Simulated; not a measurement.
Worked example: self-consistent single point of the (100) slab of GePd (parent structure as set up here; 8 atoms in the cell) in the unnamed code.

Method of the run: PBE (plane waves, PAW; the unnamed code).

```
PdGe
1.0
    3.43759     0.00000     0.00000
    0.00000     3.35492     0.00000
    0.00000     0.00000    23.92340
Ge Pd
4 4
Direct
  0.16928   0.50250   0.29319
  0.66719   0.49819   0.41649
  0.16360   0.49681   0.54169
  0.67701   0.49403   0.66642
  0.66000   0.99950   0.33492
  0.16417   0.00321   0.45798
  0.66611   0.00153   0.58334
  0.16598   0.00422   0.70598
```

Reference input (self-consistent single point, DFT, PBE, plane waves, default PAW files): basis.ecutwfc = 420 eV; kpoints.mp_grid.grid = 7 7 1; hamiltonian.xc = pbe; hamiltonian.pseudopotentials = {kind: paw} (the program's default PAW files); scf.occupations.method = fermi_dirac; scf.occupations.width = 0.1 eV. This run's input differs from it in these lines:

Input for the unnamed code:
```diff
@@ -17,3 +17,3 @@
 kpoints:
-  mp_grid: { grid: [7, 7, 1] }
+  mp_grid: { grid: [8, 8, 1] }
 hamiltonian:
@@ -22,3 +22,3 @@
 scf:
-  occupations: { method: fermi_dirac, width: 0.1 }
+  occupations: { method: fermi_dirac, width: 0.03 }
 output:
```

Output (repeated stretches shortened):

```
SCF iter   1: F=—  HF=-45072.291804 eV  |F-HF|=—  |Δ(HF+E_count)|=         —  Δρ=4.14e-3  dr2=5.71e-1  ethr=1.77e-3  ⟨swp⟩=7.3  Hψ=10427  notcnv=0  defer=13
all-band conjugate gradients solve this SCF's bands
preconditioner: auto → LDOS
SCF iter   2: F=—  HF=-45072.274205 eV  |F-HF|=—  |Δ(HF+E_count)|=   1.76e-2  Δρ=1.82e-3  dr2=2.15e-2  ethr=4.46e-4  ⟨swp⟩=2.1  Hψ=3286  notcnv=0  defer=165
   [... lines left out ...]
SCF iter   5: F=—  HF=-45072.269607 eV  |F-HF|=—  |Δ(HF+E_count)|=   3.11e-5  Δρ=7.70e-5  dr2=1.60e-5  ethr=3.80e-7  ⟨swp⟩=2.2  Hψ=3447  notcnv=0  defer=165
SCF iter   6: F=—  HF=-45072.269811 eV  |F-HF|=—  |Δ(HF+E_count)|=   2.04e-4  Δρ=2.47e-5  dr2=2.40e-6  ethr=1.25e-8  ⟨swp⟩=3.4  Hψ=5094  notcnv=0  defer=165
SCF iter   7: F=—  HF=-45072.269812 eV  |F-HF|=—  |Δ(HF+E_count)|=   3.88e-7  Δρ=7.07e-6  dr2=1.31e-7  ethr=1.87e-9  ⟨swp⟩=2.4  Hψ=3852  notcnv=0  defer=165
SCF iter   8: F=-45072.269812 eV  HF=-45072.269812 eV  |F-HF|=4.46e-8  |Δ(HF+E_count)|=   1.30e-7  Δρ=2.28e-6  dr2=1.48e-8  ethr=7.81e-11  ⟨swp⟩=13.9  Hψ=11626  notcnv=0
SCF 1 converged in 8 iterations: F = -45072.269812 eV  dr2 = 1.48e-8
Free energy (F): -45072.269812 eV
Internal energy: -45072.259618 eV  (E = F + TS)
E sigma→0 (E₀):  -45072.264715 eV
Entropy (-TS):   -0.010194 eV (-1.274 meV/atom)
Fermi energy:    5.117681 eV
--- Forces (eV/Å), atoms counted from 1 ---
  atom   1  Ge    -0.10981168    -0.02894156    -0.30316485
  atom   2  Ge    -0.04819124     0.05096782    -0.21307609
  atom   3  Ge     0.03629397     0.05807870     0.01911852
  atom   4  Ge    -0.13155409     0.13718733     0.71832752
  atom   5  Pd     0.11347971     0.01257926     0.39179854
  atom   6  Pd     0.03636818    -0.05903024     0.20140654
  atom   7  Pd    -0.02863293    -0.06829974    -0.07614080
  atom   8  Pd     0.13205120    -0.10254073    -0.73827784
--- Stress (GPa, compression-positive) ---
       -1.545936      -0.014264       0.151516
       -0.014264      -1.510615       0.007908
        0.151516       0.007908      -0.426552
  P = ⅓ Tr σ = -1.1610 GPa (-11.610 kbar)
  The stress holds the Pulay correction. Without it, at fixed plane waves, as pw.x and ABINIT print it: P = -1.1880 GPa
```

The run converged in 8 iterations. Against the reference run the free energy goes up by 8.9 meV/atom and the largest force goes from 0.853 to 0.757 eV/Å.

The starting cell was generated: these elements placed on a structure prototype, without a prior relaxation; it need not be a known phase or ordering of this composition. The slab is cut from that crystal, and its faces are unrelaxed. Its atoms were displaced at random. Spin polarisation is off. The two faces of this cut differ, and no dipole correction was used.

Cost on one core of a shared machine: roughly 50 s.
